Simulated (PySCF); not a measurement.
Gas-phase reaction: 2 SiH₃F ⇌ SiHF₂ + SiH₃ + 2 H

Method: PySCF energies (xtb for GFN2) plus ideal-gas RRHO corrections (1 bar). † marks an energy on the PBE0/def2-TZVP geometry and frequencies; other levels use their own. CCSD(T) freezes the core. 6-31G* has spherical d functions here. Open shells (unrestricted): SiHF₂ (multiplicity 2), SiH₃ (multiplicity 2), H (multiplicity 2); the rest are closed-shell singlets. GFN2 has no spin-polarisation term. B3LYP is the form with VWN-RPA correlation. SiHF₂: computed as isolated molecules; such fragments, hydroxides, amides, oligomers or adducts are transient or little studied in the gas. CCSD(T) isn't extrapolated to the basis-set limit.

```
level              ΔH°(298 K), kJ
-----------------  --------------
B3LYP/6-31G*                  ___
BLYP/def2-TZVP†               726
CCSD(T)/def2-SVP†             ___
GFN2-xTB                      958
HF/6-31G*                     ___
HF/def2-TZVP†                 ___
PBE/def2-SVP                  703
PBE0/def2-SVP†                714
PBE0/def2-TZVP                716
r2SCAN/def2-TZVP†             717
LDA/def2-TZVP†                778
```

### Question
What belongs in the gaps?

### Answer

- B3LYP/6-31G*, ΔH°(298 K), kJ: 740
- CCSD(T)/def2-SVP†, ΔH°(298 K), kJ: 730
- HF/6-31G*, ΔH°(298 K), kJ: 595
- HF/def2-TZVP†, ΔH°(298 K), kJ: 596
